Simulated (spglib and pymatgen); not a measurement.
**AlAu$_{4}$: one structure**

An unreduced description of a crystal follows.

```
CELL_PARAMETERS angstrom
      0.00000     6.97827     6.97827
      6.97827     0.00000    -6.97827
      0.00000     0.00000    -6.97827
ATOMIC_POSITIONS crystal
  Al 0.83317 0.83849 0.93266
  Al 0.96085 0.46617 0.93266
  Al 0.33317 0.96617 0.93266
  Al 0.46085 0.33849 0.18802
  Au 0.07943 0.71991 0.04376
  Au 0.68162 0.78947 0.44530
  Au 0.44834 0.68694 0.65036
  Au 0.00987 0.85100 0.44530
  Au 0.11240 0.51519 0.65036
  Au 0.84568 0.18694 0.77342
  Au 0.94834 0.11772 0.44530
  Au 0.61240 0.28947 0.77342
  Au 0.50987 0.95366 0.77342
  Au 0.34568 0.61772 0.11692
  Au 0.71459 0.58475 0.31408
  Au 0.18162 0.01519 0.11692
  Au 0.78415 0.45366 0.11692
  Au 0.21459 0.21991 0.31408
  Au 0.57943 0.08475 0.31408
  Au 0.28415 0.35100 0.65036
```

Task: Reduce this cell to its standard setting and name the space group.

Result: Cubic, point group 23, Pearson symbol cP20; the primitive cell holds 20 atoms. Sites, in one of the equivalent choices of origin:

Space group P2₁3 (No. 198); a = 6.9783 Å, b = 6.9783 Å, c = 6.9783 Å, α = 90.00°, β = 90.00°, γ = 90.00°

```json
[
 {"atom": "Al", "site": "4a", "symmetry": ".3.", "x": "0.0638", "y": "0.0638", "z": "0.0638"},
 {"atom": "Au", "site": "4a", "symmetry": ".3.", "x": "0.6824", "y": "0.6824", "z": "0.6824"},
 {"atom": "Au", "site": "12b", "symmetry": "1", "x": "0.1129", "y": "0.2154", "z": "0.4487"}
]
```

Structure: Materials Project mp-1490, relaxed with DFT. (spglib and pymatgen; tolerance 0.01 Å.)
